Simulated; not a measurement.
# Rb2NbF6: orbital moments and g values

Aim: the g tensor that the resonance of Rb2NbF6 should show, with the hyperfine coupling at the magnetic ion.

Main program and level: unnamed code; DFT, PBE+U, plane-wave PAW, PAW set soft_2, collinear spin, scalar-relativistic.

### 1. The starting structure

It takes space group P-3m1 (No. 164, trigonal). The conventional cell has a = 6.071 Å, b = 6.071 Å, c = 4.801 Å, α = 90.00°, β = 90.00°, γ = 120.00°. Nb has 6 F at 1.91 Å nearest. Nearest to Rb lie 12 F at 2.92 to 3.17 Å. F has 1 Nb at 1.91 Å and 4 Rb at 2.92 to 3.17 Å nearest. Farther neighbours and most contacts between anions are not listed.

The structure is an entry of the Crystallography Open Database.

The primitive cell that is run holds one Nb ion, whose images are parallel to it.

### 2. Ground state and spin-orbit pass

One collinear run gives the spin density, also at the nuclei; a second pass then couples the two spin channels by spin-orbit coupling for several directions of the moment, which gives orbital moments and direction energies. U = 2 eV on Nb is meant to offset the tendency of semilocal functionals to spread the spin.

input.yaml reads:

```yaml
crystal:
  lattice:
    - [6.0709, 0.0, 0.0]
    - [-3.03545, 5.2575536238, 0.0]
    - [0.0, 0.0, 4.8006]
  atoms:
    - { symbol: Nb, position: [0.0, 0.0, 0.0], spin: 1.0 }
    - { symbol: Rb, position: [0.6666666667, 0.3333333333, 0.331] }
    - { symbol: Rb, position: [0.3333333333, 0.6666666667, 0.669] }
    - { symbol: F, position: [0.844, 0.688, 0.798] }
    - { symbol: F, position: [0.312, 0.156, 0.798] }
    - { symbol: F, position: [0.844, 0.156, 0.798] }
    - { symbol: F, position: [0.688, 0.844, 0.202] }
    - { symbol: F, position: [0.156, 0.312, 0.202] }
    - { symbol: F, position: [0.156, 0.844, 0.202] }
magnetization:
  spin_polarized: true
kpoints:
  mp_grid: { grid: [4, 4, 4] }
scf:
  lower_state_search: "off"
  occupations: { method: fermi_dirac, width: 0.01 }
hamiltonian:
  xc: pbe
  hubbard: [{ species: Nb, l: d, u_eff: 2 }]
output:
  efg:
    contact_densities: true
    quadrupole_moments_barn: { Nb: -0.32, Rb: 0.1335 }
  forces: true
  eigenstates:
    nscf_kmesh: { grid: [4, 4, 4] }
    top_band: c75
    magnetocrystalline_anisotropy:
      directions:
# [... lines on directions and stored grids left out ...]
```

The run is started by

```bash
$ dft run input.yaml --threads 2 --pin off --max-ram 5120MiB --backend cpu --events-out ev --progress --plain --runs-dir out
```

Numbers of over 12 decimals in the logs are rounded to 6 here.

What it wrote:

```text
[...]
Rb, Nb: output.efg is read without spin–orbit coupling, which moves field gradients at and beside such atoms by some per cent and up to a factor of two; PAW files take it under magnetization.noncollinear and magnetization.spin_orbit
Engine: dft, aarch64-unknown-linux-gnu
Pseudopotentials: kind: paw
Pseudopotential: Nb, paw, valence charge 13, recommended cutoff 420 eV (normal), Nb.paw
Pseudopotential: Rb, paw, valence charge 9, recommended cutoff 420 eV (normal), Rb.paw
Pseudopotential: F, paw, valence charge 7, recommended cutoff 420 eV (normal), F.paw
Functional definition: PBE
  parameter kappa = 0.804
  parameter beta = 0.066725
  exchange = pbe_x(kappa = kappa, mu = beta*pi^2/3)
  correlation = pbe_c(beta = beta)
Crystal: 9 atoms, lattice volume = 153.226 Å³
Basis set: ecut = 420 eV, 2927 PW (Γ), exchange–correlation on 90×90×72 points (8 copies of the dense FFT grid, shifted against one another)
Bands: 46, of which v1, the nominal top of the filled ones, is band 37 counted from 1 (36 counted from 0)
Symmetry: 12 space group operations
Space group: P-3m1 (ITA 164), of the structure as read, at distance tolerance 5.4e-5 Å
Magnetic group: BNS 164.85 (UNI 1315), of the structure as read, at distance tolerance 5.4e-5 Å
k-points: 13 of 64
Non-local potential: Nb, projectors of the file, l = 0: 3, l = 1: 2, l = 2: 2, l = 3: 1
Non-local potential: Rb, projectors of the file, l = 0: 3, l = 1: 2, l = 2: 2
Non-local potential: F, projectors of the file, l = 0: 2, l = 1: 2, l = 2: 1
PAW form: soft (Blöchl's): semilocal exchange-correlation on the pseudo side does not see the compensation charge
PAW one-centre angular grid: Nb, 590 points (default); XC on 64 Gauss nodes
PAW one-centre angular grid: Rb, 110 points (default); XC on 64 Gauss nodes
PAW one-centre angular grid: F, 110 points (default); XC on 64 Gauss nodes
Initial density: superposition of atomic densities (chi_scale 0.1, normalization cell, long waves kept (reshape's long-wave potential 0.03 eV rms))
Starting moments: Σ|m| = 1 μB on 1 of 9 sites
Initial wavefunctions: pseudopotential atomic-orbital guess
Functional: x = pbe(κ = 0.804, μ = 0.219515), c = pbe(β = 0.066725)
SCF iter   1: F=—  HF=-15949.118939 eV  |F-HF|=—  |Δ(HF+E_count)|=         —  Δρ=5.08e-2 (↑4.84e-2 ↓5.08e-2)  dr2=1.37e1  dr2_m=1.21e-1  M=0.996 μB ∫|m|=1.069 μB  β_m=0.30  ethr=3.10e-3  ⟨swp⟩=8.3  Hψ=5253  notcnv=0
preconditioner: auto → Kerker (q_TF=auto, 2.411 Å⁻¹)  [metal: Δε(μ)=0.013 eV  Ē_g=11.047 eV  σ=0.010 eV  W_gap=0.30  n_scr=32 (ndim 8)  ℏωp=21.0 eV  f_vac=0.002  D(μ)=10.69/eV (n_scr^D=130)]
spin=Collinear: Kerker preconditioning applied to the charge; magnetization (m = ρ↑ − ρ↓) channel mixes plain (no charge-response kernel on spin).
SCF iter   2: F=—  HF=-15946.749317 eV  |F-HF|=—  |Δ(HF+E_count)|=    2.37e0  Δρ=2.69e-2 (↑2.69e-2 ↓2.53e-2)  dr2=5.30e0  dr2_m=1.37e-1  M=0.983 μB ∫|m|=1.063 μB  β_m=0.30  ethr=3.10e-3  ⟨swp⟩=3.0  Hψ=2536  notcnv=0  defer=65
preconditioner: auto → Resta (q_TF=auto, 2.411 Å⁻¹)  ε∞=4.3  [insulator: Δε(μ)=0.046 eV  Ē_g=11.562 eV  σ=0.010 eV  W_gap=0.54  n_scr=32 (ndim 8)  ℏωp=21.0 eV  f_vac=0.004  D(μ)=1.25/eV (n_scr^D=6)  ε∞_Penn≈4.3]
spin=Collinear: Resta preconditioning applied to the charge; magnetization (m = ρ↑ − ρ↓) channel mixes plain (no charge-response kernel on spin).
SCF iter   3: F=—  HF=-15945.579165 eV  |F-HF|=—  |Δ(HF+E_count)|=    1.17e0  Δρ=1.59e-2 (↑1.59e-2 ↓1.29e-2)  dr2=1.80e0  dr2_m=8.93e-2  M=1.000 μB ∫|m|=1.066 μB  β_m=0.30  ethr=3.10e-3  ⟨swp⟩=3.3  Hψ=2264  notcnv=0  defer=65
SCF iter   4: F=—  HF=-15944.961592 eV  |F-HF|=—  |Δ(HF+E_count)|=   6.18e-1  Δρ=8.25e-3 (↑8.25e-3 ↓8.10e-3)  dr2=2.08e-1  dr2_m=4.91e-2  M=1.000 μB ∫|m|=1.060 μB  β_m=0.30  ethr=2.47e-3  ⟨swp⟩=4.8  Hψ=2447  notcnv=0  defer=67
SCF iter   5: F=—  HF=-15945.016397 eV  |F-HF|=—  |Δ(HF+E_count)|=   5.48e-2  Δρ=6.13e-3 (↑5.38e-3 ↓6.13e-3)  dr2=7.15e-2  dr2_m=2.68e-2  M=1.000 μB ∫|m|=1.055 μB  β_m=0.30  ethr=2.85e-4  ⟨swp⟩=4.5  Hψ=2464  notcnv=0  defer=84
SCF iter   6: F=—  HF=-15945.054676 eV  |F-HF|=—  |Δ(HF+E_count)|=   3.83e-2  Δρ=3.45e-3 (↑3.29e-3 ↓3.45e-3)  dr2=2.69e-3  dr2_m=1.50e-2  M=1.000 μB ∫|m|=1.051 μB  β_m=0.30  ethr=9.80e-5  ⟨swp⟩=3.3  Hψ=2246  notcnv=0  defer=92
SCF iter   7: F=—  HF=-15945.078079 eV  |F-HF|=—  |Δ(HF+E_count)|=   2.34e-2  Δρ=2.50e-3 (↑2.50e-3 ↓2.49e-3)  dr2=1.48e-3  dr2_m=8.25e-3  M=1.000 μB ∫|m|=1.048 μB  β_m=0.30  ethr=3.68e-6  ⟨swp⟩=2.8  Hψ=2368  notcnv=0  defer=92
SCF iter   8: F=—  HF=-15945.091529 eV  |F-HF|=—  |Δ(HF+E_count)|=   1.34e-2  Δρ=1.87e-3 (↑1.75e-3 ↓1.87e-3)  dr2=1.78e-4  dr2_m=4.54e-3  M=1.000 μB ∫|m|=1.046 μB  β_m=0.30  ethr=2.03e-6  ⟨swp⟩=2.9  Hψ=2227  notcnv=0  defer=92
Mixer restart at iter 8: flushing history
spin-set hold released at iteration 8 (site moments contracting): the magnetisation degrees of freedom join the quasi-Newton model from the next iteration; the mixer history was flushed
SCF iter   9: F=—  HF=-15945.097528 eV  |F-HF|=—  |Δ(HF+E_count)|=   6.00e-3  Δρ=1.35e-3 (↑1.33e-3 ↓1.35e-3)  dr2=1.01e-4  dr2_m=2.50e-3  M=1.000 μB ∫|m|=1.045 μB  β_m=0.65  ethr=2.43e-7  ⟨swp⟩=2.3  Hψ=2190  notcnv=0  defer=92
SCF iter  10: F=—  HF=-15945.104283 eV  |F-HF|=—  |Δ(HF+E_count)|=   6.75e-3  Δρ=3.25e-4 (↑1.68e-4 ↓3.25e-4)  dr2=1.82e-4  dr2_m=1.63e-5  M=1.000 μB ∫|m|=1.041 μB  β_m=0.57  ethr=1.39e-7  ⟨swp⟩=3.2  Hψ=3254  notcnv=0  defer=92
SCF iter  11: F=—  HF=-15945.104259 eV  |F-HF|=—  |Δ(HF+E_count)|=   2.35e-5  Δρ=7.18e-5 (↑7.18e-5 ↓7.18e-5)  dr2=1.08e-5  dr2_m=5.80e-6  M=1.000 μB ∫|m|=1.041 μB  β_m=0.79  ethr=1.39e-7  ⟨swp⟩=2.0  Hψ=2023  notcnv=0  defer=92
SCF iter  12: F=—  HF=-15945.104411 eV  |F-HF|=—  |Δ(HF+E_count)|=   1.52e-4  Δρ=2.01e-5 (↑1.13e-5 ↓2.01e-5)  dr2=1.10e-6  dr2_m=2.30e-7  M=1.000 μB ∫|m|=1.040 μB  β_m=0.89  ethr=1.48e-8  ⟨swp⟩=2.0  Hψ=2011  notcnv=0  defer=92
SCF iter  13: F=—  HF=-15945.104412 eV  |F-HF|=—  |Δ(HF+E_count)|=   7.83e-7  Δρ=3.16e-6 (↑3.16e-6 ↓3.10e-6)  dr2=1.21e-7  dr2_m=1.11e-9  M=1.000 μB ∫|m|=1.040 μB  β_m=0.95  ethr=1.51e-9  ⟨swp⟩=2.5  Hψ=2054  notcnv=0  defer=92
SCF iter  14: F=-15945.104412 eV  HF=-15945.104412 eV  |F-HF|=2.32e-9  |Δ(HF+E_count)|=   8.25e-8  Δρ=8.64e-7 (↑8.64e-7 ↓8.44e-7)  dr2=4.09e-9  dr2_m=5.72e-10  M=1.000 μB ∫|m|=1.040 μB  ethr=1.37e-10  ⟨swp⟩=18.6  Hψ=9052  notcnv=0
SCF 1 converged in 14 iterations: F = -15945.104412 eV  dr2 = 4.09e-9
  greatest PAW one-centre occupation: 0.999 electrons in one spin orbital (limit 2), on the Nb atom at site 0 (counted from 0), in its partial waves of l = 0
NSCF: frozen V_eff on 13 k-points
Magnetocrystalline anisotropy: 0 of 13 k-points coupled
Magnetocrystalline anisotropy: 13 of 13 k-points coupled
WARN: output.eigenstates.magnetocrystalline_anisotropy: its error can be most of it. The directions' energies differ by 1.28e-2 eV, and taking the induced magnetisation to first order in the spin–orbit coupling leaves an estimated error of 1.13e-1 eV. Compare self-consistent runs with magnetization.spin_orbit
SCF converged after 14 iterations
Magnetization: 1.0000 μB (37.0000 up, 36.0000 down)
Absolute magnetization: 1.0459 μB (∫|ρ↑−ρ↓|, with the PAW one-centre terms)
Spin contamination: 0.0014 ħ² per cell (⟨S²⟩ above its minimum at these occupations)
Per-site moments (μB) at R_I (Å): [(0.431903, 0.786040), (0.000527266, 1.202850), (0.000527266, 1.202850), (0.015475, 0.786040), (0.015475, 0.786040), (0.015475, 0.786040), (0.015475, 0.786040), (0.015475, 0.786040), (0.015475, 0.786040)]
Free energy (F): -15945.104412 eV
Harris-Foulkes:  -15945.104412 eV  (|F-HF|=2.32e-9)
Internal energy: -15945.104412 eV  (E = F + TS)
E sigma→0 (E₀):  -15945.104412 eV
Fermi energy:    8.026991 eV
[...]
--- Forces (eV/Å), atoms counted from 1 ---
  atom   1  Nb     0.00000000     0.00000000     0.00000000
  atom   2  Rb    -0.00000000    -0.00000000    -0.15788195
  atom   3  Rb     0.00000000     0.00000000     0.15788195
  atom   4  F     -0.00000000    -2.17165538    -1.45001976
  atom   5  F      1.88070873     1.08582769    -1.45001976
  atom   6  F     -1.88070873     1.08582769    -1.45001976
  atom   7  F     -1.88070873    -1.08582769     1.45001976
  atom   8  F      0.00000000     2.17165538     1.45001976
  atom   9  F      1.88070873    -1.08582769     1.45001976
  max |Σ_I F_I| component: 4.44e-16 eV/Å
--- PAW observables at the nuclei: V_zz in 10²¹ V/m², potentials from the cell's mean, atoms counted from 1 ---
  atom   1  Nb V_zz =    -7.141352   η = 0.0000   by run symmetry: allowed   C_q = +55.2567 MHz
            electrostatic potential = -6130.977434 V   contact ρ = 540922.939363 e/Å³   contact ρ_s (e/Å³): all electrons -1.188911, valence -0.669241
  atom   2  Rb V_zz =    -2.005284   η = 0.0000   by run symmetry: allowed   C_q = -6.4731 MHz
            electrostatic potential = -5305.536310 V   contact ρ = 361967.934246 e/Å³   contact ρ_s (e/Å³): all electrons +0.016994, valence +0.016892
  atom   3  Rb V_zz =    -2.005284   η = 0.0000   by run symmetry: allowed   C_q = -6.4731 MHz
            electrostatic potential = -5305.536310 V   contact ρ = 361967.934246 e/Å³   contact ρ_s (e/Å³): all electrons +0.016994, valence +0.016892
[...]
atom   7  F  V_zz =    -3.295667   η = 0.9679   by run symmetry: allowed
            electrostatic potential = -737.175923 V   contact ρ = 3127.291159 e/Å³   contact ρ_s (e/Å³): all electrons +0.009370, valence +0.037594
  atom   8  F  V_zz =    -3.295667   η = 0.9679   by run symmetry: allowed
            electrostatic potential = -737.175923 V   contact ρ = 3127.291159 e/Å³   contact ρ_s (e/Å³): all electrons +0.009370, valence +0.037594
  atom   9  F  V_zz =    -3.295667   η = 0.9679   by run symmetry: allowed
            electrostatic potential = -737.175923 V   contact ρ = 3127.291159 e/Å³   contact ρ_s (e/Å³): all electrons +0.009370, valence +0.037594
--- Band table (eV; the first three rows and the last of 26) ---
[...]
Occupation matrices written to <dir>
```

Run time: 75 s. Hardware: 2 threads of Arm Neoverse V2, shared host; peak memory 0.71 GiB; 2.5 min of CPU time.

The cell carries 1.00 μB, S = 1/2 on each ion. Nb (atom 1) has 6 F at 1.91 Å round it and 0.43 μB in its sphere.

From the anisotropy table, summed over the spheres:

```csv
direction,energy (meV),orbital moment (μB),on atom 1 (μB)
[1 0 0],0.0000,-0.1503,-0.1427
[0 1 0],0.0000,-0.1503,-0.1427
[0 0 1],12.8051,-0.0555,-0.0430
[1 1 0],0.0000,-0.1503,-0.1427
[1 0 1],5.3824,-0.1010,-0.0909
[0 1 1],5.3833,-0.1009,-0.0908
[1 1 1],3.3480,-0.1171,-0.1078
```

With g(n) = 2.0023 + L(n)/S, L and S summed over the cell's ions (S = 1/2), fitted to a symmetric tensor and averaged over the point group, the principal values are:

```csv
g,axis x,axis y,axis z
1.7020,0.00,1.00,0.00
1.7020,1.00,0.00,0.00
1.8916,0.00,0.00,1.00
```

For S = 1/2 there is no zero-field splitting, so the direction energies aren't used.

The pass rescales the exchange-correlation response across the spin axis so that a rigid rotation costs nothing. Here the factor is 1.79, far enough from one to make the direction energies doubtful; g depends on them less.

The run warns that its direction energies are in doubt. They aren't used for S = 1/2.

Contact couplings, A_iso = (4μ₀/3h) μB g_N μN ρ_s(0)/2S, with the ion's S:

```csv
atom,nucleus,atoms with this value,A_iso (MHz)
1,⁹³Nb,1,-193.1
4,¹⁹F,6,5.8
2,⁸⁷Rb,2,3.7
```

The ion's own value rests on core polarisation and comes out too small in this program at this level.

### 3. The ladder

No level is known beforehand to be right for these quantities, so the functional, U, numerical settings and the positions are varied. All functionals run on PAW datasets made for PBE. Also left out: LDA, where the gap closes (under 0.06 eV), so that a single-ion reading fails.

Times are on 2 threads of Arm Neoverse V2, shared host.

```csv
run,mesh,time,moment (μB),g₁,g₂,g₃,A_iso ⁹³Nb (MHz),A_iso ¹⁹F (MHz)
PBE+U Nb 2 eV,4×4×4,75 s,1.00,1.7020,1.7020,1.8916,-193.1,5.8
PBE,4×4×4,75 s,1.00,1.7432,1.7432,1.9097,-150.9,18.0
"PBE+U Nb 2 eV, relaxed positions",4×4×4,79 s,1.00,1.6960,1.6960,1.7685,-287.7,5.3
"PBE+U Nb 2 eV, cutoff 350 eV",4×4×4,73 s,1.00,1.7012,1.7013,1.8912,-193.5,5.8
PBEsol+U Nb 2 eV,4×4×4,77 s,1.00,1.6303,1.6303,1.8333,-144.1,-0.7
```

### 4. Summary of results

- spin: S = 1/2 on Nb (as for Nb⁴⁺ d¹), 6 F at 1.91 Å
- g: ⊥ 1.7020, ∥ 1.8916
- A_iso on Nb, atom 1: -193.1 MHz (⁹³Nb), unsettled: -287.7 to -144.1 over the runs
- A_iso on F, atom 4: 5.8 MHz (¹⁹F), unsettled: -0.7 to 18.0 over the runs
- A_iso on Rb, atom 2: 3.7 MHz (⁸⁷Rb), unsettled: -0.5 to 13.5 over the runs

**Reading.** As a paramagnet of local spins, Rb2NbF6 has S = 1/2 on each ion and g = ⊥ 1.7020, ∥ 1.8916 (PBE+U Nb 2 eV); the run puts the contact coupling on Nb at -193 MHz. The shift is negative: in a shell less than half full the orbital moment opposes the spin. The mean g shift is -0.204 at U = 0 eV and -0.237 at U = 2 eV. The run with cutoff 350 eV moves g by 0.0007. Over the levels the principal g values move by up to 0.1129. Relaxing moves the coupling on Rb (atom 2) from 3.7 to -0.5 MHz, so it isn't settled. Relaxing the positions moves the mean g by -0.0450. Forces of up to 2.6 eV/Å remain on the given positions, so the site's shape, and with it g and the couplings, may be off. Orbital moments are counted in the atomic spheres alone. The contact coupling of a d ion comes from core polarisation, which the runs underestimate, at times by more than half, by the functional and perhaps by the program's treatment of the core; the orbital part of the hyperfine coupling isn't included. This ion's orbital ground state is degenerate or nearly so in a regular site, where one determinant with spin-orbit coupling in second variation is unsure and g hangs on the level. The parallel pattern is a device, not a claim about the crystal's order. In it the couplings also hold the fields sent by neighbouring ions, which cancel in part in other patterns, so they aren't those of a dilute ion.

[Logs are printed without paths, hosts, clocks, repeated set-up lines and the standing remarks that a program may print on its own settings, such as how far it seeks lower states.]

[Hosts, paths, dates, database ids (printed as entryN), source tags and the programs' standing remarks are cut or masked in the printed files.]

[A later check with an all-electron program, on Mn²⁺ in one crystal, gave about the same coupling, so for Mn the shortfall against experiment is probably not the program's treatment of the core; other ions were not checked so.]
